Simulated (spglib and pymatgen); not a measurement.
```cif
data_As6Ba8
_chemical_formula_sum 'Ba8 As6'
_space_group_name_H-M_alt 'P 1'
_space_group_IT_number 1
_cell_length_a 8.68487
_cell_length_b 8.68487
_cell_length_c 8.68487
_cell_angle_alpha 109.471
_cell_angle_beta 109.471
_cell_angle_gamma 109.471
loop_
_space_group_symop_operation_xyz
  'x, y, z'
loop_
_atom_site_label
_atom_site_type_symbol
_atom_site_fract_x
_atom_site_fract_y
_atom_site_fract_z
_atom_site_occupancy
Ba1 Ba 0.36142 0.36142 0.36142 1
Ba2 Ba 0.63858 0.50000 0.00000 1
Ba3 Ba 0.50000 0.00000 0.13858 1
Ba4 Ba 0.00000 0.63858 0.50000 1
Ba5 Ba 0.13858 0.50000 0.00000 1
Ba6 Ba 0.86142 0.86142 0.86142 1
Ba7 Ba 0.00000 0.13858 0.50000 1
Ba8 Ba 0.50000 0.00000 0.63858 1
As1 As 0.12500 0.87500 0.25000 1
As2 As 0.37500 0.62500 0.75000 1
As3 As 0.25000 0.12500 0.87500 1
As4 As 0.75000 0.37500 0.62500 1
As5 As 0.87500 0.25000 0.12500 1
As6 As 0.62500 0.75000 0.37500 1
```

Q: What is the symmetry of this crystal? Give space group, standard cell and sites.

A: Cubic, point group -43m, Pearson symbol cI28; the primitive cell holds 14 atoms. Sites, in one of the equivalent choices of origin:

Space group I-43d (No. 220); a = 10.0284 Å, b = 10.0284 Å, c = 10.0284 Å, α = 90.00°, β = 90.00°, γ = 90.00°

| atom | site | symmetry | x | y | z |
|---|---|---|---|---|---|
| Ba | 16c | .3. | 0.1807 | 0.1807 | 0.1807 |
| As | 12b | -4.. | 0.1250 | 0.5000 | 0.2500 |

Structure: Materials Project mp-1214488, relaxed with DFT. Worked out with spglib and pymatgen to 0.01 Å.
